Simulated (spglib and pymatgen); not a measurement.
**DyLu3 structure problem**

This cell was written in a non-standard basis with a shifted origin.

```xyz
8
Lattice="7.0990 0.0000 -5.4741 0.0000 0.0000 5.4741 -3.5495 -6.1479 5.4741" Properties=species:S:1:pos:R:3 pbc="T T T"
Dy     3.4839    -4.7060     0.4641
Dy     3.4838    -0.6074    -2.2729
Lu     1.7028    -3.6778     3.2011
Lu    -0.0657    -0.6146     3.2011
Lu    -0.0657    -4.6988     5.9382
Lu     1.7028    -1.6357     0.4641
Lu    -1.8342    -3.6778     3.2011
Lu     5.2648    -1.6357     0.4641
```

Q: Find the space group, the conventional cell and the occupied Wyckoff positions.

A: Hexagonal, point group 6/mmm, Pearson symbol hP8; the primitive cell holds 8 atoms. Sites, in one of the equivalent choices of origin:

Space group P6₃/mmc (No. 194); a = b = 7.099 Å, c = 5.474 Å, α = β = 90.00°, γ = 120.00°

```csv
atom,site,symmetry,x,y,z
Dy,2d,-6m2,0.6667,0.3333,0.2500
Lu,6h,mm2,0.1661,0.3322,0.2500
```

Structure: Materials Project mp-1183846, relaxed with DFT. (spglib and pymatgen; tolerance 0.01 Å.)
